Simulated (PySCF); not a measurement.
Gas-phase reaction: SiF₄ + 2 SiHCl₃ → 2 SiCl₂F₂ + Si + 2 HCl

Computed with PySCF and rigid-rotor harmonic-oscillator thermochemistry at 1 bar. † marks an energy on the PBE0/def2-TZVP geometry and frequencies; other levels use their own. 6-31G* has spherical d functions here. Open shells (unrestricted): Si (multiplicity 3, electronic degeneracy 9); the rest are closed-shell singlets. Spin-orbit splitting is ignored; it lowers the true energy and changes the entropy of Si. The harmonic model lacks anharmonicity and excited electronic states, which grow with temperature; levels with a mode under 35 cm⁻¹ are left out.

| level | ΔE electronic, kJ | ΔH°(298 K), kJ | ΔS°(298 K), J/K | ΔG°(2000 K), kJ |
|---|---|---|---|---|
| BLYP/def2-TZVP† | 564 | 555 | 276 | 5 |
| HF/6-31G* | 503 | 492 | 277 | -66 |
| HF/def2-TZVP† | 514 | 505 | 276 | -45 |
| PBE/def2-SVP | 585 | 577 | 275 | 30 |
| PBE/def2-TZVP† | 594 | 585 | 276 | 35 |
| PBE0/def2-TZVP | 604 | 595 | 276 | 45 |
ΔH° is lowest at HF/6-31G* and highest at PBE0/def2-TZVP. No reference value is set beside these.
